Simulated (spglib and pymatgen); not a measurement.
# CaZnPd in Pnma

Space group Pnma (No. 62); a = 7.142 Å, b = 4.350 Å, c = 7.735 Å, α = β = γ = 90.00°

| atom | site | symmetry | x | y | z |
|---|---|---|---|---|---|
| Ca | 4c | .m. | 0.0113 | 0.2500 | 0.6923 |
| Zn | 4c | .m. | 0.1670 | 0.2500 | 0.0782 |
| Pd | 4c | .m. | 0.2942 | 0.2500 | 0.3978 |

### Question
List all atoms of the conventional cell.

### Answer
12 atoms, in fractional coordinates:

| atom | x | y | z |
|---|---|---|---|
| Ca | 0.0113 | 0.2500 | 0.6923 |
| Ca | 0.4887 | 0.7500 | 0.1923 |
| Ca | 0.5113 | 0.2500 | 0.8077 |
| Ca | 0.9887 | 0.7500 | 0.3077 |
| Zn | 0.1670 | 0.2500 | 0.0782 |
| Zn | 0.3330 | 0.7500 | 0.5782 |
| Zn | 0.6670 | 0.2500 | 0.4218 |
| Zn | 0.8330 | 0.7500 | 0.9218 |
| Pd | 0.2058 | 0.7500 | 0.8978 |
| Pd | 0.2942 | 0.2500 | 0.3978 |
| Pd | 0.7058 | 0.7500 | 0.6022 |
| Pd | 0.7942 | 0.2500 | 0.1022 |

Coordinates from mp-1213948 of the Materials Project (computed, not measured). (spglib and pymatgen; tolerance 0.01 Å.)
